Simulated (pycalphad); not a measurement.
**Phase fractions of Al-3.35Li-1.49Cu-0.37Mg (at.%)**

All values are pycalphad results on the COST 507 light-alloy database (1999) (1 atm), not direct measurements. The data set is of 1999 and partly superseded. The system is extrapolated from its subsystems; higher-order compounds may be missing. Phase fractions are per mole of atoms. Kinetics are ignored, which matters at the lower temperatures.

| T (K) | LIQUID | FCC_A1 | ALCULI_TB | ALCULI_T1 | ALCULI_T2 | SPHASE |
|---|---|---|---|---|---|---|
| 940 | 1.000 | - | - | - | - | - |
| 900 | 0.257 | 0.743 | - | - | - | - |
| 860 | 0.066 | 0.934 | - | - | - | - |
| 820 | - | 1.000 | - | - | - | - |
| 780 | - | 1.000 | - | - | - | - |
| 740 | - | 0.986 | 0.014 | - | - | - |
| 700 | - | 0.971 | 0.011 | 0.018 | - | - |
| 660 | - | 0.957 | - | 0.043 | - | - |
| 620 | - | 0.949 | - | 0.051 | - | - |
| 580 | - | 0.944 | - | 0.056 | - | - |
| 540 | - | 0.937 | - | 0.054 | 0.009 | - |
| 500 | - | 0.923 | - | 0.044 | 0.033 | - |
| 460 | - | 0.912 | - | 0.036 | 0.052 | - |
| 420 | - | 0.903 | - | 0.030 | 0.066 | - |
| 380 | - | 0.894 | - | 0.017 | 0.083 | 0.006 |

Database names, with the compositions (at.%) that they take in these runs: ALCULI_TB: Al 60 Cu 32 Li 8; ALCULI_T1: Al 50 Li 25 Cu 25; ALCULI_T2: Al 57 Li 32 Cu 11; SPHASE: Al 50 Cu 25 Mg 25. FCC_A1 is fcc.
